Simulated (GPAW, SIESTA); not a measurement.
A SIESTA input for a self-consistent single point of YMg₆Cu (Amm2, 8 atoms in the cell) (DFT, GGA PBEsol, numerical atomic orbitals DZP, PseudoDojo PBEsol standard norm-conserving potentials (rewritten from UPF to PSML)):

```
# files in the folder: Y.psml Mg.psml Cu.psml (PseudoDojo PBEsol standard)
SystemName  YMg6Cu
SystemLabel YMg6Cu

NumberOfAtoms                8
NumberOfSpecies              3
%block ChemicalSpeciesLabel
  1 39 Y
  2 12 Mg
  3 29 Cu
%endblock ChemicalSpeciesLabel
LatticeConstant              1.0 Bohr
%block LatticeVectors
     9.384001990    0.000000000    0.000000000
     0.000000000    6.024324053   10.640906078
     0.000000000   -6.024324053   10.640906078
%endblock LatticeVectors
AtomicCoordinatesFormat      Ang
%block AtomicCoordinatesAndAtomicSpecies
     0.000000000    0.000000000    9.239446977  1
     0.000000000    1.533205459    6.512615237  2
     0.000000000   -1.533205459    6.512615237  2
     0.000000000   -0.000000000    3.795018213  2
     2.482900000    1.538943742    4.775925348  2
     2.482900000   -1.538943742    4.775925348  2
     2.482900000   -0.000000000    1.908207864  2
     2.482900000   -0.000000000    7.527533158  3
%endblock AtomicCoordinatesAndAtomicSpecies

XC.functional                GGA
XC.authors                   PBEsol
PAO.BasisSize                DZP
PAO.EnergyShift              0.01 Ry
MeshCutoff                   300 Ry
%block kgrid.MonkhorstPack
    4   0   0  0.0
    0   3   0  0.0
    0   0   3  0.0
%endblock kgrid.MonkhorstPack
OccupationFunction           MP
OccupationMPOrder            0
ElectronicTemperature        2320.9 K

MaxSCFIterations             150
SCF.Mixer.Method             Pulay
SCF.Mixer.Weight             0.1
SCF.Mixer.History            8
SCF.DM.Tolerance             1.0E-04
Diag.ParallelOverK           true
WriteForces                  true
```

Task: Translate this input to GPAW.

Result: One input that does it (others would too):

```python
from ase import Atoms
from ase.units import GPa
from gpaw import GPAW, PW

atoms = Atoms(['Y', 'Mg', 'Mg', 'Mg', 'Mg', 'Mg', 'Mg', 'Cu'],
              cell=[[4.965800, 0.000000, 0.000000],
                    [0.000000, 3.187935, 5.630925],
                    [0.000000, -3.187935, 5.630925]],
              scaled_positions=[[0.000000, 0.820420, 0.820420],
                                [0.000000, 0.818760, 0.337820],
                                [0.000000, 0.337820, 0.818760],
                                [0.000000, 0.336980, 0.336980],
                                [0.500000, 0.665450, 0.182710],
                                [0.500000, 0.182710, 0.665450],
                                [0.500000, 0.169440, 0.169440],
                                [0.500000, 0.668410, 0.668410]],
              pbc=True)

calc = GPAW(mode=PW(800),
            xc='PBEsol',
            kpts={'size': (4, 3, 3), 'gamma': True},
            occupations={'name': 'methfessel-paxton', 'width': 0.2, 'order': 0},
            nbands=-14,
            convergence={'density': 1e-05, 'energy': 1e-05},
            symmetry={'symmorphic': False, 'tolerance': 0.0005},
            maxiter=100)

atoms.calc = calc

energy = atoms.get_potential_energy()
print('Energy (eV):', round(energy, 6))
forces = atoms.get_forces()
print('Forces (eV/Ang):')
print(forces.round(5))
stress = atoms.get_stress()
print('Stress (GPa, Voigt):', (stress / GPa).round(4))
```

Basis, cutoffs, solver keys and any potentials are the target program's own. This input uses DFT PBEsol, plane waves, GPAW PAW datasets PBEsol (made by gpaw-setup).

The starting cell comes from a database of computed structures (which also holds hypothetical and non-ambient phases and stackings), without a prior relaxation at this level.
